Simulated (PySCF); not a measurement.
Gas-phase reaction: BF3 = BF + 2 F

Method: PySCF energies (xtb for GFN2) plus ideal-gas RRHO corrections (1 bar). The comparison is the NASA 1993 polynomial table, which mixes measured and estimated data. † marks an energy on the PBE0/def2-TZVP geometry and frequencies; other levels use their own. Open shells (unrestricted): F (multiplicity 2); the rest are closed-shell singlets. GFN2 has no spin-polarisation term. Spin-orbit splitting is ignored; it lowers the true energy and changes the entropy of F. The table's entry may be an old estimate for BF (not checked at source).

GFN2-xTB gives ΔH°(298 K) = 1138.5 kJ.

What does M06-2X/def2-TZVP† give, and where does the table lie?

M06-2X/def2-TZVP†: 1202.5 kJ. Table: 1178.5 kJ.
